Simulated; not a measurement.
A self-consistent single point of MnCo (Pm-3m, 2 atoms in the cell) with the unnamed code.

Computed with PBEsol-D4, default PAW files made with PBE (plane waves; the unnamed code).

```
MnCo
1.0
    2.83192     0.00000     0.00000
    0.00000     2.83192     0.00000
    0.00000     0.00000     2.83192
Mn Co
1 1
Cartesian
  0.00000   0.00000   0.00000
  1.41596   1.41596   1.41596
```
Moments meant for the start (each program seeds them in its own way; μB, in the order of the atoms Mn Co): 4.0 3.0.

Reference input (self-consistent single point, DFT, PBEsol, plane waves, default PAW files made with PBE): kpoints.mp_grid.grid = 9 9 9; kpoints.mp_grid.shift = 0.5 0.5 0.5; hamiltonian.xc = pbesol; hamiltonian.pseudopotentials = {kind: paw} (the program's default PAW files); magnetization.spin_polarized = true; scf.occupations.method = methfessel_paxton; scf.occupations.width = 0.01 Ry. This run's input differs from it in these lines:

```diff
@@ -12,2 +12,3 @@
   xc: pbesol
+  dispersion: d4
   pseudopotentials: { kind: paw }
```

Output, abridged:

```
SCF iter   1: F=—  HF=-8963.096740 eV  |F-HF|=—  |Δ(HF+E_count)|=         —  Δρ=2.31e-1 (↑2.31e-1 ↓9.99e-2)  dr2=3.70e0  dr2_m=5.32e0  M=3.884 μB ∫|m|=3.923 μB  β_m=0.30  ethr=3.10e-3  ⟨swp⟩=4.6  Hψ=6075  notcnv=0
Mixer restart at iter 1: flushing history
all-band conjugate gradients solve this SCF's bands
preconditioner: auto → none
   [... lines left out ...]
SCF iter  14: F=—  HF=-8962.129197 eV  |F-HF|=—  |Δ(HF+E_count)|=   7.40e-7  S|Δr|=    0.00e0  Δρ=1.63e-5 (↑1.63e-5 ↓1.40e-5)  dr2=1.78e-8  dr2_m=4.20e-8  M=4.001 μB ∫|m|=4.117 μB  β_m=0.82  ethr=3.13e-10  ⟨swp⟩=8.3  Hψ=7511  notcnv=0
SCF iter  15: F=-8962.129197 eV  HF=-8962.129197 eV  |F-HF|=2.09e-8  |Δ(HF+E_count)|=   1.86e-8  S|Δr|=    0.00e0  Δρ=9.11e-6 (↑2.97e-6 ↓9.11e-6)  dr2=2.50e-8  dr2_m=2.53e-9  M=4.001 μB ∫|m|=4.117 μB  ethr=5.56e-11  ⟨swp⟩=3.0  Hψ=4175  notcnv=0
SCF 1 converged in 15 iterations: F = -8962.129197 eV  dr2 = 2.50e-8
Stability not checked (fill_not_monotonic)
Magnetization: 4.0009 μB (18.0004 up, 13.9996 down)
Absolute magnetization: 4.1180 μB (∫|ρ↑−ρ↓|, with the PAW one-centre terms)
Spin contamination: 0.0758 ħ² per cell (⟨S²⟩ above its minimum at these occupations)
Per-site moments (μB) at R_I (Å): [(2.686219863372395, 1.0116608689207403), (1.276743165719729, 1.0116608689207403)]
Free energy (F): -8962.129197 eV
Internal energy: -8962.128041 eV  (E = F + TS)
E sigma→0 (E₀):  -8962.128908 eV
Entropy (-TS):   -0.001156 eV (-0.578 meV/atom)
Fermi energy:    18.286488 eV
   [... lines left out ...]
  atom   2  Co    -0.00000000     0.00000000     0.00000000
--- Stress (GPa, compression-positive) ---
       -8.057161      -0.000000       0.000000
        0.000000      -8.057161       0.000000
        0.000000       0.000000      -8.057161
  P = ⅓ Tr σ = -8.0572 GPa (-80.572 kbar)
  The stress holds the Pulay correction. Without it, at fixed plane waves, as pw.x and ABINIT print it: P = -8.1822 GPa
```

The run converged in 15 iterations. Against the reference run the pressure goes from -5.12 to -8.06 GPa and the size of the net moment stays at 2.00 μB/atom.

The starting cell was generated: these elements placed on a structure prototype, without a prior relaxation; it need not be a known phase or ordering of this composition. The magnetic order is the one reached from the typed start; others were not searched systematically. With a pressure of about -8 GPa the cell is away from its equilibrium volume at this level. The unnamed code's pressure includes its estimate of the finite-basis (Pulay) stress.

Keys are those of the unnamed code.
